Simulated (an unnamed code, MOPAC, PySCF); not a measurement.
Bond stretch in NaH, singlet. Each curve is given relative to its own lowest point near equilibrium.

```csv
R / Å,A,B,C,D
1.42,103.1,6.6,89.0,88.2
1.51,62.0,0.0,51.7,51.3
1.61,31.6,6.7,24.6,24.6
1.70,14.6,22.2,10.0,10.2
1.76,7.4,36.4,4.3,4.4
1.83,2.3,55.9,0.8,0.9
1.89,0.3,74.5,0.0,0.0
1.92,0.0,84.3,0.3,0.2
1.98,0.5,104.8,1.9,1.6
2.04,2.3,126.1,4.7,4.2
2.20,11.6,184.6,16.8,15.1
2.36,25.0,242.3,32.8,29.6
2.59,47.7,319.1,58.9,53.2
2.85,74.2,393.6,88.7,80.5
3.10,98.1,452.4,112.3,104.1
3.48,128.7,522.6,138.5,130.7
3.75,145.1,542.0,151.6,144.0
4.16,161.5,565.5,165.5,158.1
4.61,170.5,586.2,175.2,167.6
5.15,174.8,606.1,182.0,173.9
5.68,176.3,622.1,185.7,175.1
6.62,177.0,644.2,188.1,175.2
7.65,177.1,—,188.3,175.2
```

Energies in kJ/mol.

Problem. Which curve belongs to which method? The methods are full CI/aug-cc-pVDZ, frozen core in the unnamed code; PM7, restricted, heats of formation in MOPAC; PySCF with unrestricted B3LYP/6-311+G**, spherical d; unrestricted PBE/aug-cc-pVDZ in the unnamed code.

Solution. A is FCI; B is PM7; C is UKS-B3LYP/6-311+G**; D is UKS-PBE.

Dashes: no converged value, or the column stops at the first point that the program doubted or that broke a chosen test of continuity, which isn't proof of a fault.

The restricted form behind PM7 keeps the bonding electrons paired and can't separate into open-shell fragments. The unrestricted determinant behind UKS-B3LYP/6-311+G** is spin-contaminated at 2.85 to 7.65 Å (<S²> up to 1.0, against 0.00 for a pure singlet). The unrestricted determinant behind UKS-PBE is spin-contaminated at 3.10 to 7.65 Å (<S²> up to 1.0, against 0.00 for a pure singlet).
